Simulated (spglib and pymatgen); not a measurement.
**Yb(AlGe)₂: a form to analyse**

```cif
data_Al2Ge2Yb
_chemical_formula_sum 'Yb1 Al2 Ge2'
_space_group_name_H-M_alt 'P 1'
_space_group_IT_number 1
_cell_length_a 4.18608
_cell_length_b 4.18608
_cell_length_c 7.07103
_cell_angle_alpha 90.000
_cell_angle_beta 90.000
_cell_angle_gamma 120.000
loop_
_space_group_symop_operation_xyz
  'x, y, z'
loop_
_atom_site_label
_atom_site_type_symbol
_atom_site_fract_x
_atom_site_fract_y
_atom_site_fract_z
_atom_site_occupancy
Yb1 Yb 0.00000 0.00000 0.00000 1
Al1 Al 0.66667 0.33333 0.37033 1
Al2 Al 0.33333 0.66667 0.62967 1
Ge1 Ge 0.66667 0.33333 0.74603 1
Ge2 Ge 0.33333 0.66667 0.25397 1
```

Question: Find the space group, the conventional cell and the occupied Wyckoff positions.

Answer: Trigonal, point group -3m, Pearson symbol hP5; the primitive cell holds 5 atoms. Sites, in one of the equivalent choices of origin:

Space group P-3m1 (No. 164); a = b = 4.186 Å, c = 7.071 Å, α = β = 90.00°, γ = 120.00°

```json
[
 {"atom": "Yb", "site": "1a", "symmetry": "-3m.", "x": "0.0000", "y": "0.0000", "z": "0.0000"},
 {"atom": "Al", "site": "2d", "symmetry": "3m.", "x": "0.6667", "y": "0.3333", "z": "0.3703"},
 {"atom": "Ge", "site": "2d", "symmetry": "3m.", "x": "0.3333", "y": "0.6667", "z": "0.2540"}
]
```

The structure is the DFT-relaxed one (GGA, GGA+U or r2SCAN) of Materials Project entry mp-4041. Worked out with spglib and pymatgen to 0.01 Å.
